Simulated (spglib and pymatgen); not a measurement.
The cell below is in an arbitrary setting: basis, origin, orientation and order of atoms are not standard.

```xyz
12
Lattice="-1.9929 5.8625 2.7682 0.0000 -11.7249 5.5363 1.9929 5.8625 2.7682" Properties=species:S:1:pos:R:3 pbc="T T T"
Cu    -1.2888    -2.9170     8.6401
Cu     0.7042     6.8593     5.8719
Cu     0.7042    -4.8657     5.8719
Cu     0.7042     2.9455     5.8719
Ge     0.7042    -0.9601     5.7149
Ge    -1.2888     4.9024     2.9467
Se     0.7042     4.9024     4.4626
Se     0.7041    -2.9534     4.4197
Se     0.7041     1.0331     4.4197
Se     0.7041     8.7715     4.4197
Se    -1.2888    -4.8294     7.1879
Se    -1.2888    -0.9601     7.2307
```

### Question
Reduce this cell to its standard setting and name the space group.

### Answer
Orthorhombic, point group mm2, Pearson symbol oI12; the primitive cell holds 6 atoms. Sites, in one of the equivalent choices of origin:

Space group Imm2 (No. 44); a = 3.986 Å, b = 11.725 Å, c = 5.536 Å, α = 90.00°, β = 90.00°, γ = 90.00°

| atom | site | symmetry | x | y | z |
|---|---|---|---|---|---|
| Cu | 4d | m.. | 0.0000 | 0.1669 | 0.2616 |
| Ge | 2b | mm2 | 0.0000 | 0.5000 | 0.2332 |
| Se | 4d | m.. | 0.5000 | 0.1700 | 0.4993 |
| Se | 2a | mm2 | 0.0000 | 0.0000 | 0.0070 |

Coordinates from mp-4728 of the Materials Project (computed, not measured). Analysis: spglib and pymatgen, 0.01 Å.
